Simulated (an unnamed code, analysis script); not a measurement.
**CrCl3: turning one moment**

Aim: the energy that it costs to turn one moment of CrCl3 against the others.

Main program and level: unnamed code; PBEsol with U = 3.5 eV on Cr d (ortho-atomic projectors), PAW set soft_1 (files made for PBE).

Most raw output is cut from this account.

In doubt: warnings of the run leave room for a lower electronic state (step 3), so energies may not be the lowest and differences between runs may mislead.

## 1. Set-up

Symmetry: R-3, No. 148, trigonal system. The conventional cell has a = 5.996 Å, b = 5.996 Å, c = 17.885 Å, α = 90.00°, β = 90.00°, γ = 120.00°. Cr has 6 Cl at 2.35 Å nearest. Nearest to Cl lie 2 Cr at 2.35 Å. Farther neighbours and most contacts between anions are not listed.

The cell comes from the Materials Project, a database of computed structures, and the real compound, where it exists, may take another one.

The cell of this run holds 8 atoms, 2 of them with a starting moment; values «a cell» refer to the cell of the run in question.

## 2. Collinear start 1: ferro ++

The order that a run ends on hangs on its start, so several orders are typed and the lowest is carried on. The program's own search can turn an unstable start over.

File input.yaml:

```yaml
crystal:
  lattice:
    - [2.9980550308, 1.7309278791, 5.9617363935]
    - [-2.9980550308, 1.7309278791, 5.9617363935]
    - [0.0, -3.4618557582, 5.9617363935]
  atoms:
    - { symbol: Cr, position: [0.33346941, 0.33346941, 0.33346941], spin: 3.0 }
    - { symbol: Cr, position: [0.66653059, 0.66653059, 0.66653059], spin: 3.0 }
    - { symbol: Cl, position: [0.7189922, 0.07437532, 0.43065408] }
    - { symbol: Cl, position: [0.92562468, 0.56934592, 0.2810078] }
    - { symbol: Cl, position: [0.07437532, 0.43065408, 0.7189922] }
    - { symbol: Cl, position: [0.56934592, 0.2810078, 0.92562468] }
    - { symbol: Cl, position: [0.2810078, 0.92562468, 0.56934592] }
    - { symbol: Cl, position: [0.43065408, 0.7189922, 0.07437532] }
magnetization:
  spin_polarized: true
kpoints:
  mp_grid: { grid: [4, 4, 4] }
hamiltonian:
  xc: pbesol
  hubbard:
    projectors: ortho-atomic
    sites: [{ species: Cr, l: d, u_eff: 3.5 }]
  pseudopotentials: { kind: paw, paw: { folder: soft_1 }, xc_functional: pbe }
scf:
  occupations: { method: fermi_dirac, width: 0.05 }
  max_iter: 120
  convergence: { dr2_threshold: 1.0e-08 }
output:
  write_density: true
  write_potential: true
  elf: true
  volumetric_format: npy
```

On the command line:

```console
$ dft run input.yaml --threads 4 --pin off --max-ram 8192MiB --backend cpu --events-out ev --progress --plain --runs-dir out
```

The job ended after 5.2 s (4 threads of Intel Xeon Platinum 8488C (Sapphire Rapids), shared host; peak memory 0.73 GiB).

It ends ferromagnetic, with 2.82 μB on the largest site.

## 3. Collinear start 2: antiferro +-

A self-consistent run from these starting moments shows which magnetic state they lead to.

input.yaml: that of step 2 with these lines changed.

```diff
@@ -7,3 +7,3 @@
     - { symbol: Cr, position: [0.33346941, 0.33346941, 0.33346941], spin: 3.0 }
-    - { symbol: Cr, position: [0.66653059, 0.66653059, 0.66653059], spin: 3.0 }
+    - { symbol: Cr, position: [0.66653059, 0.66653059, 0.66653059], spin: -3.0 }
     - { symbol: Cl, position: [0.7189922, 0.07437532, 0.43065408] }
@@ -28,6 +28 @@
   convergence: { dr2_threshold: 1.0e-08 }
-output:
-  write_density: true
-  write_potential: true
-  elf: true
-  volumetric_format: npy
```

The job ended after 6.8 s (4 threads; peak memory 0.63 GiB; 26 s of CPU time).

It ends antiferromagnetic, with 2.79 μB on the largest site.

## 4. Which start is lowest

```
 typed order  atoms        final state  energy (meV/atom)  largest moment (μB)
    ferro ++      8      ferromagnetic               0.00                 2.82
antiferro +-      8  antiferromagnetic               5.95                 2.79
```

The session goes on from the lowest state with moments found, typed ferro ++.

Spin moment in the atom's sphere by atom:

```
atom  spin moment in the atom's sphere (μB)
 Cr1                                   2.82
 Cr2                                   2.82
 Cl3                                  -0.07
 Cl4                                  -0.07
 Cl5                                  -0.07
 Cl6                                  -0.07
 Cl7                                  -0.07
 Cl8                                  -0.07
```

Tables count atoms from 1; parts of the log count from 0.

## 5. Constrained states

A canted state is in general not stationary, so a lock holds the direction of each moment by a field that the run finds for itself, with a floor under its size so that it cannot collapse. One batch solves all states on one mesh, so that their energies can be subtracted.

The input counts atoms from 0. Atom 1 (Cr) is the turned one, and with it all its lattice images.

input.yaml, the sections that differ from step 3:

```yaml
crystal:
  lattice:
    - [2.9980550308, 1.7309278791, 5.9617363935]
    - [-2.9980550308, 1.7309278791, 5.9617363935]
    - [0.0, -3.4618557582, 5.9617363935]
  atoms:
    - { symbol: Cr, position: [0.33346941, 0.33346941, 0.33346941], spin: 2.82, spin_axis: [0.0, 0.0, 1.0] }
    - { symbol: Cr, position: [0.66653059, 0.66653059, 0.66653059], spin: 2.82, spin_axis: [0.0, 0.0, 1.0] }
    - { symbol: Cl, position: [0.7189922, 0.07437532, 0.43065408] }
    - { symbol: Cl, position: [0.92562468, 0.56934592, 0.2810078] }
    - { symbol: Cl, position: [0.07437532, 0.43065408, 0.7189922] }
    - { symbol: Cl, position: [0.56934592, 0.2810078, 0.92562468] }
    - { symbol: Cl, position: [0.2810078, 0.92562468, 0.56934592] }
    - { symbol: Cl, position: [0.43065408, 0.7189922, 0.07437532] }
basis:
  ecutwfc: 420.0
magnetization:
  noncollinear: true
magnetic_configurations:
  lock: { kind: ray, floor_fraction: 0.25 }
  seed: rotate
  angular_fan:
    site: 1
    rotation_axis: [0, 1, 0]
    angles_deg: [0, 30, 60, 90, 135, 180]
checkpoint:
  read: start
# kpoints, hamiltonian, scf: as in step 3
```

Wall time 4.4 min (4 threads); peak memory 2.2 GiB.

The batch gives an energy and a set of moments for each member that converges.

## 6. Reading the batch

All numbers here come from the batch. Energies are free energies plus the run's first-order correction to the targets, less the reference.

```
angle (°)  energy (meV a cell)  turned moment (μB)
        0                 0.00               2.823
       30                 3.26               2.821
       60                12.11               2.814
       90                24.07               2.806
      135                40.74               2.794
      180                47.57               2.789
```

A fit E(θ) = A (1 − cos θ) + B sin²θ to the 5 turned states whose moment kept its size within 15 % gives A = 23.8 meV and B = 0.289 meV, with an r.m.s. miss under 0.01 meV. A > 0 favours the reference's alignment.

## 7. Summary of results

| Property | Result |
| --- | --- |
| energy at 180° | 47.6 meV a cell |
| turned moment | 2.82 μB at 0°, 2.79 μB at 180° |
| bilinear term A | 23.8 meV |
| biquadratic term B | 0.289 meV |

Every turn costs energy, 47.6 meV a cell at 180°, so the ferromagnetic reference is stable against this one rotation; no orders other than those typed and the 180° state were run. The turned moment keeps its size within 1.2 %. The biquadratic term is 1.2 % of the bilinear one, so a Heisenberg term alone does well. With two magnetic atoms a cell and E = −Σ J e·e over ordered pairs, the couplings of one atom to all images of the other sum to 11.9 meV. Spin–orbit coupling is switched off, and couplings of the turned atom to its own lattice images don't enter, since these turn with it.

[Logs and program files are shortened in this print: banners, set-up blocks, solver, clock and traceback lines can be left out without a mark of their own.]

[Logs are printed without paths, hosts, clocks, repeated set-up lines and the standing remarks that a program may print on its own settings, such as how far it seeks lower states.]

[Hosts, paths, dates, database ids (printed as entryN), source tags and the programs' standing remarks are cut or masked in the printed files.]
